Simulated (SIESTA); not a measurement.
Input and output of a self-consistent single point for the (100) slab of TiC (cut from a parent of space group no. 225; 8 atoms in the cell) (SIESTA).

Level of theory: GGA PBE, numerical atomic orbitals TZP, PseudoDojo PBE standard norm-conserving potentials (rewritten from UPF to PSML) in SIESTA.

```
TiC
1.0
    3.05259     0.00000     0.00000
   -3.05259     3.05259     0.00000
    0.00000     0.00000    20.47550
C Ti
4 4
Cartesian
  0.00000   0.00000   7.00000
 -1.52629   1.52629   9.15851
  0.00000   0.00000  11.31699
 -1.52629   1.52629  13.47550
  0.00000   0.00000   9.15851
 -1.52629   1.52629   7.00000
  0.00000   0.00000  13.47550
 -1.52629   1.52629  11.31699
```

Reference input (self-consistent single point, DFT, GGA PBE, numerical atomic orbitals TZP, PseudoDojo PBE standard norm-conserving potentials (rewritten from UPF to PSML)): XC.functional = GGA; XC.authors = PBE; potentials = PseudoDojo PBE standard; PAO.BasisSize = TZP; PAO.EnergyShift = 0.005 Ry; MeshCutoff = 300 Ry; kgrid.MonkhorstPack = 7 7 1; OccupationFunction = FD; ElectronicTemperature = 0.1 eV; MaxSCFIterations = 150; SCF.Mixer.Method = Pulay; SCF.Mixer.Weight = 0.25. This run's input differs from it in these lines:

```diff
@@ -34,4 +34,4 @@
 %block kgrid.MonkhorstPack
-    7   0   0  0.0
-    0   7   0  0.0
+   39   0   0  0.0
+    0  39   0  0.0
     0   0   1  0.0
```

Log, with long lists cut:

```
        iscf     Eharris(eV)        E_KS(eV)     FreeEng(eV)     dDmax    Ef(eV) dHmax(eV)
   scf:    1    -6958.623422    -7081.590731    -7081.599462  1.825949 -7.526230 17.566283
   scf:    2    -7104.563150    -7114.162973    -7114.211373  0.339115 -5.984697 10.916495
   scf:    3    -7100.125821    -7114.955835    -7115.011687  0.151724 -6.296363 12.268402
   scf:    4    -7120.336167    -7118.683893    -7118.729883  0.081939 -5.928343  3.163688
   scf:    5    -7119.000327    -7118.989864    -7119.036362  0.050642 -5.685650  0.356619
   [... 8 lines left out ...]
   scf:   14    -7119.001449    -7119.001448    -7119.048876  0.000056 -5.536783  0.000130
   scf:   15    -7119.001450    -7119.001449    -7119.048876  0.000075 -5.536756  0.000029
   scf:   16    -7119.001449    -7119.001449    -7119.048876  0.000013 -5.536750  0.000021
   scf:   17    -7119.001449    -7119.001449    -7119.048876  0.000004 -5.536752  0.000019
SCF Convergence by DM+H criterion
max |DM_out - DM_in|         :     0.0000042878
max |H_out - H_in|      (eV) :     0.0000191310
SCF cycle converged after 17 iterations

Using DM_out to compute the final energy and forces

siesta: E_KS(eV) =            -7119.0014

siesta: E_KS - E_eggbox =     -7119.0014

siesta: Atomic forces (eV/Ang):
     1   -0.000000   -0.000000   -1.056852
     2   -0.000000   -0.000000   -0.485863
     3   -0.000000   -0.000000    0.485861
     4    0.000000    0.000000    1.056851
     5   -0.000000    0.000000    0.206270
     6   -0.000000    0.000000    1.401532
     7   -0.000000    0.000000   -1.401531
     8    0.000000    0.000000   -0.206268
   Tot   -0.000000    0.000000   -0.000000
   Max    1.401532
   Res    0.529137    sqrt( Sum f_i^2 / 3N )
   Max    1.401532    constrained

   [... lines left out ...]
siesta: FreeEng =     -7119.048876
   [... lines left out ...]

siesta: Cell volume =        190.796575 Ang**3

siesta: Pressure (static):
siesta:                Solid            Molecule  Units
siesta:          -0.00016582         -0.00013484  Ry/Bohr**3
siesta:          -0.01522515         -0.01238010  eV/Ang**3
siesta:         -24.39337991        -19.83511039  kBar

siesta: Electric dipole (a.u.)  =   -0.000000   -0.000000   -0.000001
siesta: Electric dipole (Debye) =   -0.000000   -0.000000   -0.000004
```

The run converged in 17 iterations. Against the reference run the free energy is nearly the same (within 1 meV/atom) and the largest force goes from 1.385 to 1.402 eV/Å.

The starting cell has typed, rounded lattice constants, without a prior relaxation at this level. The slab is cut from that crystal, and its faces are unrelaxed. Its lattice was rescaled by up to half a per cent. Spin polarisation is off. Values carry the incompleteness of an atom-centred basis. Forces in this geometry exceed 1 eV/Å.

Cost on one core of a shared machine: roughly 7 min.
